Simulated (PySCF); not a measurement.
Gas-phase reaction: borazine + 3 Cl2 ⇌ 3 BCl2NH2

Energies from PySCF (xtb for GFN2), thermal terms from the rigid-rotor harmonic-oscillator model, ideal gas at 1 bar. † marks an energy on the PBE0/def2-TZVP geometry and frequencies; other levels use their own. MP2 and CCSD(T) freeze the core. All species are closed-shell singlets. B3LYP is the form with VWN-RPA correlation. BCl2NH2: computed as isolated molecules; such fragments, hydroxides, amides, oligomers or adducts are transient or little studied in the gas. MP2 isn't extrapolated to the basis-set limit; its ΔH°(298 K) is -877.4 kJ in def2-SVP and -804.3 kJ in def2-TZVPP. CCSD(T) isn't extrapolated to the basis-set limit. The harmonic model lacks anharmonicity and excited electronic states, which grow with temperature; levels with a mode under 35 cm⁻¹ are left out. Internal rotation in BCl2NH2 is treated as a harmonic vibration of one conformer, which makes the entropy rough.

```tsv
level	ΔE electronic, kJ	ΔH°(298 K), kJ	ΔS°(298 K), J/K	ΔG°(1200 K), kJ
B3LYP/def2-TZVP†	-712	-699	-73	-621
BLYP/def2-TZVP†	-682	-669	-73	-591
CCSD(T)/def2-SVP†	-833	-820	-73	-743
GFN2-xTB	-377	-370	-67	-302
HF/def2-TZVP†	-763	-750	-73	-673
M06-2X/def2-TZVP†	-736	-724	-73	-646
MP2/def2-SVP†	-890	-877	-73	-800
PBE0/def2-TZVP	-752	-739	-73	-661
r2SCAN/def2-TZVP†	-775	-762	-73	-684
ωB97M-V/def2-TZVP†	-751	-738	-73	-660
ωB97X-V/def2-TZVP†	-755	-743	-73	-665
```
ΔH° is lowest at MP2/def2-SVP† and highest at GFN2-xTB. No reference value is set beside these.
